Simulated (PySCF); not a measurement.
Gas-phase reaction: 2 SbBr3 + 3 I2 ⇌ 2 SbI3 + 3 Br2

Method: PySCF energies (xtb for GFN2) plus ideal-gas RRHO corrections (1 bar). † marks an energy on the PBE0/def2-TZVP geometry and frequencies; other levels use their own. MP2 and CCSD(T) freeze the core. All species are closed-shell singlets. I, Sb: scalar-relativistic def2 core potential, no spin-orbit coupling. Br: all electrons, no relativistic terms. MP2 isn't extrapolated to the basis-set limit; its ΔH°(298 K) is 219.7 kJ in def2-SVP and 208.3 kJ in def2-TZVPP. CCSD(T) isn't extrapolated to the basis-set limit; its ΔH°(298 K) is 209.8 kJ in def2-SVP and 217.9 kJ in def2-TZVPP. The harmonic model lacks anharmonicity and excited electronic states, which grow with temperature; levels with a mode under 35 cm⁻¹ are left out. Soft modes under 120 cm⁻¹ make the harmonic entropy rough for SbBr3, SbI3.

```tsv
level	ΔE electronic, kJ	ΔH°(298 K), kJ	ΔS°(298 K), J/K	ΔG°(1400 K), kJ
CCSD(T)/def2-SVP†	210	210	5	202
GFN2-xTB	98	98	-4	104
HF/def2-TZVP†	258	258	5	251
M06-2X/def2-TZVP†	236	236	5	229
MP2/def2-TZVPP†	208	208	5	201
PBE/def2-SVP	191	190	5	183
PBE/def2-TZVP†	211	211	5	203
PBE0/def2-QZVP†	223	223	5	216
PBE0/def2-TZVP	221	221	5	214
r2SCAN/def2-TZVP†	231	231	5	223
ωB97X-V/def2-TZVP†	237	237	5	229
```
ΔH° is lowest at GFN2-xTB and highest at HF/def2-TZVP†. No reference value is set beside these.
